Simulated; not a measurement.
Input and output of a self-consistent single point for InN (F-43m, 2 atoms in the cell) (unnamed code).

Method: PBE (plane waves, PAW; the unnamed code).

The change in words: lattice scaled by 0.98. Reference geometry:
```xyz
2
Lattice="0.0000 2.4441 2.4441 2.4441 0.0000 2.4441 2.4441 2.4441 0.0000" Properties=species:S:1:pos:R:3 pbc="T T T"
In     0.0000     0.0000     0.0000
N      1.2221     1.2221     1.2221
```

Reference input (self-consistent single point, DFT, PBE, plane waves, default PAW files): kpoints.mp_grid.grid = 15 15 15; hamiltonian.xc = pbe; hamiltonian.pseudopotentials = {kind: paw} (the program's default PAW files); scf.occupations.method = fermi_dirac; scf.occupations.width = 0.1 eV. This run's input differs from it in these lines:

```diff
@@ -2,5 +2,5 @@
   lattice:
-    - [0.000000, 2.444132, 2.444132]
-    - [2.444132, 0.000000, 2.444132]
-    - [2.444132, 2.444132, 0.000000]
+    - [0.000000, 2.395249, 2.395249]
+    - [2.395249, 0.000000, 2.395249]
+    - [2.395249, 2.395249, 0.000000]
   atoms:
```

Log, with long lists cut:

```
SCF iter   1: F=—  HF=-5981.253539 eV  |F-HF|=—  |Δ(HF+E_count)|=         —  Δρ=2.03e-3  dr2=1.27e-3  ethr=1.77e-3  ⟨swp⟩=5.1  Hψ=7949  notcnv=0
all-band conjugate gradients solve this SCF's bands
preconditioner: auto → none
SCF iter   2: F=—  HF=-5981.253299 eV  |F-HF|=—  |Δ(HF+E_count)|=   2.40e-4  Δρ=7.94e-4  dr2=1.94e-4  ethr=7.08e-6  ⟨swp⟩=2.1  Hψ=2936  notcnv=0
   [... lines left out ...]
SCF iter   5: F=-5981.253315 eV  HF=-5981.253315 eV  |F-HF|=4.03e-9  |Δ(HF+E_count)|=   5.32e-7  Δρ=6.33e-6  dr2=5.69e-9  ethr=1.50e-9  ⟨swp⟩=2.2  Hψ=2634  notcnv=0
SCF iter   6: F=-5981.253315 eV  HF=-5981.253315 eV  |F-HF|=3.10e-10  |Δ(HF+E_count)|=   6.18e-9  Δρ=9.81e-7  dr2=1.16e-10  ethr=3.16e-11  ⟨swp⟩=2.0  Hψ=5010  notcnv=0
the last iteration of the SCF fills more bands at one k-point than at another …
SCF 1 converged in 6 iterations: F = -5981.253315 eV  dr2 = 1.16e-10
Free energy (F): -5981.253315 eV
Internal energy: -5981.252812 eV  (E = F + TS)
E sigma→0 (E₀):  -5981.253064 eV
Entropy (-TS):   -0.000504 eV (-0.252 meV/atom)
Fermi energy:    11.835984 eV
--- Forces (eV/Å), atoms counted from 1 ---
  atom   1  In     0.00000000     0.00000000    -0.00000000
  atom   2  N     -0.00000000    -0.00000000    -0.00000000
--- Stress (GPa, compression-positive) ---
       27.607531      -0.000000      -0.000000
       -0.000000      27.607531       0.000000
       -0.000000       0.000000      27.607531
  P = ⅓ Tr σ = 27.6075 GPa (276.075 kbar)
  The stress holds the Pulay correction. Without it, at fixed plane waves, as pw.x and ABINIT print it: P = 27.1784 GPa
```

The run converged in 6 iterations. Against the reference run the free energy rises by 112 meV/atom and the pressure goes from 14.78 to 27.61 GPa.

The starting cell comes from a database of computed structures (which also holds hypothetical and non-ambient phases and stackings), without a prior relaxation at this level. Its lattice was rescaled by a random factor within 2.5 % of one. For this run, on top of that: lattice scaled by 0.98. With a pressure of about 28 GPa the cell is away from its equilibrium volume at this level. The unnamed code's pressure includes its estimate of the finite-basis (Pulay) stress. The run gives no clean gap (levels at the Fermi energy touch, overlap or are partly filled at this smearing), which alone does not show that the compound is a metal.

Keys are those of the unnamed code.
